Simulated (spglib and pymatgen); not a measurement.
## Tb$_{5}$Zr$_{3}$(Ni$_{4}$As$_{3}$)$_{4}$ structure problem

Space group P-62m (No. 189); a = b = 12.8202 Å, c = 3.9523 Å, α = β = 90.00°, γ = 120.00°

| atom | site | symmetry | x | y | z |
|---|---|---|---|---|---|
| Tb | 3g | m2m | 0.1833 | 0.1833 | 0.5000 |
| Tb | 2c | -6.. | 0.3333 | 0.6667 | 0.0000 |
| Zr | 3f | m2m | 0.0000 | 0.4378 | 0.0000 |
| Ni | 3g | m2m | 0.7230 | 0.7230 | 0.5000 |
| Ni | 6j | m.. | 0.1827 | 0.3761 | 0.0000 |
| Ni | 6k | m.. | 0.1207 | 0.6391 | 0.5000 |
| Ni | 1a | -62m | 0.0000 | 0.0000 | 0.0000 |
| As | 3f | m2m | 0.0000 | 0.1787 | 0.0000 |
| As | 6k | m.. | 0.1717 | 0.4787 | 0.5000 |
| As | 3f | m2m | 0.0000 | 0.6442 | 0.0000 |

Problem. Compute the powder pattern for Cu Kα1 radiation (λ = 1.54056 Å).

Solution. Simulated powder pattern, Cu Kα1, λ = 1.54056 Å (kinematic, ideal powder, no thermal factors, no anomalous dispersion; the 30 strongest lines at most, above 1 %, up to 2θ = 90°):

```
2θ (°)  I/Imax (%)                      hkl
------  ----------  -----------------------
28.97           12               (3 1 -4 0)
31.06           10               (2 1 -3 1)
33.13           27               (3 0 -3 1)
35.21          5.5               (3 2 -5 0)
36.05          100               (2 2 -4 1)
36.98           56               (3 1 -4 1)
37.08           24               (4 1 -5 0)
39.65          5.7               (4 0 -4 1)
40.59          9.9               (5 0 -5 0)
43.79           12               (4 1 -5 1)
45.45           13               (5 1 -6 0)
45.88           37                   (0002)
46.89          9.0               (5 0 -5 1)
48.39           11               (3 3 -6 1)
49.20           32               (6 0 -6 0)
55.40           18               (4 3 -7 1)
60.40           11               (4 1 -5 2)
62.49          6.5               (4 4 -8 1)
62.91          5.3               (5 0 -5 2)
66.57          8.0               (5 1 -6 2)
67.96          7.3               (7 1 -8 1)
69.54           22               (6 0 -6 2)
71.48          7.4               (6 3 -9 1)
73.80          9.0               (7 2 -9 1)
73.86          5.0              (5 5 -10 0)
78.42          9.7               (2 2 -4 3)
78.91          6.7              (6 4 -10 1)
78.98          6.0               (3 1 -4 3)
80.59          6.2              (7 3 -10 1)
82.88          4.9  (9 1 -10 0)+(6 5 -11 0)
```

Structure: Materials Project mp-1201911, relaxed with DFT. (spglib and pymatgen; tolerance 0.01 Å.)
